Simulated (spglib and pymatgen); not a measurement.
Simulated powder pattern, Cu Kα1, λ = 1.54056 Å (kinematic, ideal powder, no thermal factors, no anomalous dispersion; the 14 strongest lines at most, above 1 %, up to 2θ = 90°):

| 2θ (°) | I/Imax (%) |
|---|---|
| 11.00 | 45 |
| 12.08 | 59 |
| 18.57 | 93 |
| 21.07 | 31 |
| 24.30 | 93 |
| 25.91 | 31 |
| 27.35 | 100 |
| 30.09 | 31 |
| 31.17 | 49 |
| 32.67 | 77 |
| 32.95 | 25 |
| 35.87 | 67 |
| 43.87 | 24 |
| 52.82 | 41 |

### Question
Which structure gives this pattern?
A. TlCrO3, Pnma (No. 62), a = 5.5218 Å, b = 7.8191 Å, c = 5.4168 Å, α = β = γ = 90.00°
B. Na2Cr3O9, P2₁/m (No. 11), a = 7.8378 Å, b = 5.9351 Å, c = 8.6026 Å, α = γ = 90.00°, β = 110.94°
C. Na4GeO4, P-1 (No. 2), a = 5.6576 Å, b = 5.6637 Å, c = 8.5459 Å, α = 81.35°, β = 71.36°, γ = 68.11°
D. Na2W4O13, P-1 (No. 2), a = 3.8519 Å, b = 8.3307 Å, c = 8.4198 Å, α = 95.66°, β = 103.09°, γ = 90.41°

### Answer
B, Na2Cr3O9, P2₁/m (No. 11), a = 7.8378 Å, b = 5.9351 Å, c = 8.6026 Å, α = γ = 90.00°, β = 110.94°

Other candidates: Na2W4O13, DFT-relaxed, Materials Project mp-27248; TlCrO3, DFT-relaxed, Materials Project mp-1105306; Na4GeO4, DFT-relaxed, Materials Project mp-2970.

Structure: Materials Project mp-726718, relaxed with DFT. By spglib and pymatgen, symprec 0.01 Å.
